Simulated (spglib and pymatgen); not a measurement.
```yaml
crystal:
  lattice:
    - [7.15646, 0.00000, 0.00000]
    - [-3.57823, 6.19768, 0.00000]
    - [0.00000, 0.00000, 3.84825]
  atoms:
    - { symbol: Sm, position: [0.00000, 0.00000, 0.00000] }
    - { symbol: Ge, position: [0.33333, 0.66667, 0.00000] }
    - { symbol: Ge, position: [0.80206, 0.60413, 0.50000] }
    - { symbol: Ge, position: [0.80206, 0.19794, 0.50000] }
    - { symbol: Ge, position: [0.39587, 0.19794, 0.50000] }
    - { symbol: Rh, position: [0.53321, 0.06642, 0.00000] }
    - { symbol: Rh, position: [0.53321, 0.46679, 0.00000] }
    - { symbol: Rh, position: [0.93358, 0.46679, 0.00000] }
    - { symbol: Rh, position: [0.20004, 0.40009, 0.50000] }
    - { symbol: Rh, position: [0.20004, 0.79996, 0.50000] }
    - { symbol: Rh, position: [0.59991, 0.79996, 0.50000] }
```

### Question
Give the reciprocal lattice vectors (with 2π) and the volume of the Brillouin zone.

### Answer
rows in 1/Å:
```
0.8780  0.5069  0.0000
0.0000  1.0138  0.0000
0.0000  0.0000  1.6327
```

Zone volume 1.453 Å⁻³.

### Question
How many irreducible k-points remain of a Γ-centred 12×12×12 mesh, with time reversal?

### Answer
133 of 1728.

### Question
Which high-symmetry points and path would a band plot use?

### Answer
One answer among several that fit: the path of Hinuma et al. (seekpath, lattice type hP2): Γ–M, M–K, K–Γ, Γ–A, A–L, L–H, H–A, L–M, H–K.

```json
[
 {"point": "Γ", "k1": "0.0000", "k2": "0.0000", "k3": "0.0000"},
 {"point": "M", "k1": "0.5000", "k2": "0.0000", "k3": "0.0000"},
 {"point": "K", "k1": "0.3333", "k2": "0.3333", "k3": "0.0000"},
 {"point": "A", "k1": "0.0000", "k2": "0.0000", "k3": "0.5000"},
 {"point": "L", "k1": "0.5000", "k2": "0.0000", "k3": "0.5000"},
 {"point": "H", "k1": "0.3333", "k2": "0.3333", "k3": "0.5000"}
]
```

The structure is the DFT-relaxed one (GGA, GGA+U or r2SCAN) of Materials Project entry mp-1103010. Analysis: spglib and pymatgen, 0.01 Å.
